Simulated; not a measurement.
DFT, PBE, plane waves, the program's default PAW files: Cs3TlF6 (from the phase in space group 225, mp-1113152) (F6Cs3Tl), 10 atoms. Basis and mesh were picked for this test and aren't claimed converged.

* **cell**: 6.97, 6.97, 6.97 Å; 60, 60, 60°
* **task**: single point
* **k mesh**: 4×4×4
* **hamiltonian.xc**: pbe
* **kind of files**: paw
* **scf.occupations.method**: fermi_dirac
* **scf.occupations.width**: 0.05 eV
* **output.forces**: true
* **binding of workers (--pin)**: off
* **k-point pools (--kpoint-pools)**: 1
* **memory maximum (--max-ram)**: 8GiB
* **accuracy**: medium (default)
* **basis.precision**: auto (default)
* **basis.xc_grid**: 2 (default)
* **scf.eigensolver.kind**: auto (default)
* **scf.mixing.algorithm**: auto (default)
* **scf.mixing.preconditioner**: auto (default)
* **scf.convergence.dr2_threshold**: 2.39927e-07 (default)
* **scf.lower_state_search**: light (default)
* **k-points after symmetry**: 8
* **bands at the start**: 51
* **electrons**: 82
* **plane waves at Γ**: 4645
* **cutoff (eV)**: 420
* **FFT grid**: 48×48×48
* **symmetry operations**: 48

One run each. The counts of a restarted run leave out the earlier run.

All on 4 threads. Base settings, kept where nothing else is said: earlier_run = none (default) (scf.initial_density.chi_scale, scf.initial_density.normalization, checkpoint.read, checkpoint.density_extrapolation, kpoints.initial_grid not set). The settings tried:
- scf.initial_density.chi_scale = 0.1
- checkpoint.read = first.ck, earlier_run = first_atom_moved_ang=0.1 orbitals_saved=false
- checkpoint.read = first.ck, earlier_run = first_atom_moved_ang=0 orbitals_saved=false kpoints.mp_grid.grid=2×2×2
- checkpoint.read = first.ck, earlier_run = first_atom_moved_ang=0 orbitals_saved=false scf.convergence.dr2_threshold=0.001
- checkpoint.read = first.ck, earlier_run = first_atom_moved_ang=0.03 orbitals_saved=false
- checkpoint.read = first.ck, earlier_run = first_atom_moved_ang=0 orbitals_saved=false hamiltonian.xc=lda
- kpoints.initial_grid = auto
- checkpoint.read = first.ck, earlier_run = first_atom_moved_ang=0.3 orbitals_saved=false
- the base settings
- checkpoint.read = first.ck, earlier_run = first_atom_moved_ang=0 orbitals_saved=true scf.convergence.dr2_threshold=0.001
- checkpoint.read = first.ck, earlier_run = first_atom_moved_ang=0.1 orbitals_saved=false, checkpoint.density_extrapolation = none
- checkpoint.read = first.ck, earlier_run = first_atom_moved_ang=0.03 orbitals_saved=true, checkpoint.density_extrapolation = none
- checkpoint.read = first.ck, earlier_run = first_atom_moved_ang=0.1 orbitals_saved=false, checkpoint.density_extrapolation = follow_atoms
- scf.initial_density.chi_scale = 0, scf.initial_density.normalization = cell

### Question
Name the extremes by SCF iterations (all cycles of the run, searches included): fewest, most, and any that don't converge.

### Answer
Fewest SCF iterations (all cycles of the run, searches included), with those close behind: checkpoint.read = first.ck, earlier_run = first_atom_moved_ang=0 orbitals_saved=true scf.convergence.dr2_threshold=0.001 (2); checkpoint.read = first.ck, earlier_run = first_atom_moved_ang=0 orbitals_saved=false scf.convergence.dr2_threshold=0.001 (3); checkpoint.read = first.ck, earlier_run = first_atom_moved_ang=0.03 orbitals_saved=false (4); checkpoint.read = first.ck, earlier_run = first_atom_moved_ang=0.1 orbitals_saved=false (5); checkpoint.read = first.ck, earlier_run = first_atom_moved_ang=0.1 orbitals_saved=false, checkpoint.density_extrapolation = follow_atoms (5); checkpoint.read = first.ck, earlier_run = first_atom_moved_ang=0 orbitals_saved=false kpoints.mp_grid.grid=2×2×2 (5). Most among those that reach the base run's result: kpoints.initial_grid = auto (10); scf.initial_density.chi_scale = 0, scf.initial_density.normalization = cell (8); scf.initial_density.chi_scale = 0.1 (8); checkpoint.read = first.ck, earlier_run = first_atom_moved_ang=0 orbitals_saved=false hamiltonian.xc=lda (7); checkpoint.read = first.ck, earlier_run = first_atom_moved_ang=0.03 orbitals_saved=true, checkpoint.density_extrapolation = none (7); checkpoint.read = first.ck, earlier_run = first_atom_moved_ang=0.1 orbitals_saved=false, checkpoint.density_extrapolation = none (7). All converged.

```tsv
setting	SCF iterations (all cycles of the run, searches included)	applications of H to a band	end
checkpoint.read = first.ck, earlier_run = first_atom_moved_ang=0 orbitals_saved=true scf.convergence.dr2_threshold=0.001	2	2239	converged
checkpoint.read = first.ck, earlier_run = first_atom_moved_ang=0 orbitals_saved=false scf.convergence.dr2_threshold=0.001	3	5721	converged
checkpoint.read = first.ck, earlier_run = first_atom_moved_ang=0.03 orbitals_saved=false	4	5857	converged
checkpoint.read = first.ck, earlier_run = first_atom_moved_ang=0.1 orbitals_saved=false	5	7184	converged
checkpoint.read = first.ck, earlier_run = first_atom_moved_ang=0.1 orbitals_saved=false, checkpoint.density_extrapolation = follow_atoms	5	7184	converged
checkpoint.read = first.ck, earlier_run = first_atom_moved_ang=0 orbitals_saved=false kpoints.mp_grid.grid=2×2×2	5	6021	converged
the base settings	6	6578	converged
checkpoint.read = first.ck, earlier_run = first_atom_moved_ang=0.3 orbitals_saved=false	6	6604	converged
checkpoint.read = first.ck, earlier_run = first_atom_moved_ang=0.1 orbitals_saved=false, checkpoint.density_extrapolation = none	7	7269	converged
checkpoint.read = first.ck, earlier_run = first_atom_moved_ang=0.03 orbitals_saved=true, checkpoint.density_extrapolation = none	7	6225	converged
checkpoint.read = first.ck, earlier_run = first_atom_moved_ang=0 orbitals_saved=false hamiltonian.xc=lda	7	6796	converged
scf.initial_density.chi_scale = 0.1	8	8503	converged
scf.initial_density.chi_scale = 0, scf.initial_density.normalization = cell	8	7434	converged
kpoints.initial_grid = auto	10	7872	converged
```

Keys are those of the program.
